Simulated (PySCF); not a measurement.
C₃H₃NO, SMILES N#C/C=C\O (CAM-B3LYP/def2-SVP optimised geometry):

```
8

N      1.673     1.609     0.000
C      1.169     0.567     0.000
C      0.461    -0.671     0.000
C     -0.886    -0.671     0.000
O     -1.673     0.397     0.000
H      1.015    -1.609     0.000
H     -1.453    -1.605     0.000
H     -1.145     1.212     0.000
```

Computed with CAM-B3LYP/def2-TZVP (PySCF).

Q: What are the frontier orbital energies and the dipole moment?

A: HOMO-2 -12.08 eV, HOMO-1 -11.34 eV, HOMO -8.90 eV, LUMO -0.03 eV, LUMO+1 1.38 eV; dipole moment 3.35 D.

Meta-Löwdin charges at CAM-B3LYP/def2-TZVP: N1 -0.24, C2 0.10, C3 -0.27, C4 0.17, O5 -0.43, H6 0.16, H7 0.14, H8 0.36.
